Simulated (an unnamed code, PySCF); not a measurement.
Gas-phase reaction (SMILES): CC(C)=O [propan-2-one] + 2 C (CH4) → C=O (CH2O) [formaldehyde] + 2 CC (C2H6); bond separation energy.

Each molecule is optimised on its own at B3LYP-D3(BJ)/def2-TZVP (unnamed code). Correlated levels leave the core frozen unless marked. No spin-orbit coupling. Non-relativistic. Basis-set limits of correlation are two-point, X^-3; Hartree-Fock from the larger set. The bracket is a focal-point correction in the basis named. Thermal terms are rigid-rotor harmonic-oscillator values from B3LYP-D3(BJ) frequencies (PySCF) at 298.15 K and 1 atm. 1 Eh = 627.5095 kcal/mol.

```tsv
species	E, RI-MP2/CBS(cc-pVTZ,cc-pVQZ)+[CCSD(T)-MP2]/cc-pVTZ (unnamed code) (Eh)	E, B3LYP-D3(BJ)/def2-TZVPD (unnamed code + dftd3) (Eh)	H - E (Eh)
CC(C)=O	-192.93672	-193.24938	0.08966
C (CH4)	-40.46125	-40.53958	0.04840
C=O (CH2O)	-114.39194	-114.55703	0.03033
CC (C2H6)	-79.71807	-79.86964	0.07887
```

Question: Work out ΔE and ΔH at 298.15 K at the first level, then ΔH at the second.

Answer: 
1. ΔE = [(-114.39194) + 2×(-79.71807)] - [(-192.93672) + 2×(-40.46125)] = 0.03114 Eh = 19.5 kcal/mol at RI-MP2/CBS(cc-pVTZ,cc-pVQZ)+[CCSD(T)-MP2]/cc-pVTZ.
2. The terms H - E add up to 0.00161 Eh, so ΔH = (0.03114 + (0.00161))×627.5095 = 20.6 kcal/mol.
3. At B3LYP-D3(BJ)/def2-TZVPD the same steps give ΔE = 20.2 and ΔH = 21.2 kcal/mol, a shift of +0.6 from the first level.
4. Tabulated enthalpies of formation (CC(C)=O -51.6 kcal/mol, ATcT 1.112; C (CH4) -17.8 kcal/mol, ATcT 1.112; C=O (CH2O) -26.1 kcal/mol, ATcT 1.112; CC (C2H6) -20.0 kcal/mol, ATcT 1.112) give ΔH = 21.1, so the errors are -0.5 and +0.1 kcal/mol; the tables hold anharmonic motion, scalar relativity, which both levels lack, and core correlation, which the frozen-core level lacks.
